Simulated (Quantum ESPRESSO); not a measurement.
**Effort and miss along a sweep of K_POINTS: Li2H2SO5 (P1, 20 atoms in the cell)**

Cell: a = 5.4537 Å, b = 4.8570 Å, c = 8.1734 Å, α = 90.00°, β = 107.37°, γ = 90.00°.

Method of the run: LDA (PZ), GBRV 1.5 ultrasoft (LDA) pseudopotentials (plane waves; Quantum ESPRESSO).

Base settings: ecutwfc = 40 Ry; ecutrho = 200 Ry; occupations = smearing; smearing = fd; degauss = 0.0036749 Ry; K_POINTS = automatic 3 4 2 0 0 0; conv_thr = 1e-09 Ry; mixing_beta = 0.3.

Misses are taken against the tightest run, automatic 5 5 3 0 0 0, which need not be fully converged itself. The energy is the free energy per atom.

The count of work is k-points × plane waves × bands × iterations; it is no time, and leaves out set-up, grids and terms that scale otherwise. Core times come from one kind of shared machine and are given to one figure; runs under 30 s give none.

The starting cell comes from a database of published, mostly measured structures (it also holds non-ambient and calculated ones), without a prior relaxation at this level. Its atoms were displaced at random from the sites of space group no. 4. In the base run, with a pressure of about 3 GPa the cell is away from its equilibrium volume at this level. In the base run, forces exceed 1 eV/Å.

The runs (K_POINTS): automatic 1 1 1 0 0 0 | automatic 2 2 1 0 0 0 | automatic 2 2 2 0 0 0 | automatic 3 3 2 0 0 0 | automatic 3 4 2 0 0 0 | automatic 4 4 3 0 0 0 | automatic 5 5 3 0 0 0.

### Question
Which is the coarsest setting among those run that, with all tighter ones, holds the energy within 20 meV/atom of the reference, and what does it save?

### Answer
automatic 2 2 1 0 0 0, off by 0.99 meV/atom; it needs 0.11 of the reference's count of work and about 0.2 of the reference's time.

### Question
Which is the coarsest setting among those run that, with all tighter ones, holds the energy within 0.5 meV/atom of the reference, and what does it save?

### Answer
automatic 2 2 2 0 0 0, off by 0.32 meV/atom; it needs 0.23 of the reference's count of work and about 0.3 of the reference's time.

```
K_POINTS               energy less reference (meV/atom)  largest difference in the force on any atom (eV/Å)  count of work / reference  core time / reference (rough)
---------------------  --------------------------------  --------------------------------------------------  -------------------------  -----------------------------
automatic 1 1 1 0 0 0                             23.68                                               0.615                      0.028                           0.10
automatic 2 2 1 0 0 0                              0.99                                               0.032                       0.11                            0.2
automatic 2 2 2 0 0 0                              0.32                                               0.014                       0.23                            0.3
automatic 3 3 2 0 0 0                              0.01                                               0.000                       0.26                            0.3
automatic 3 4 2 0 0 0                              0.01                                               0.000                       0.37                            0.5
automatic 4 4 3 0 0 0                              0.00                                               0.000                       0.68                            0.8
automatic 5 5 3 0 0 0                              0.00                                               0.000                        1.0                              1
```
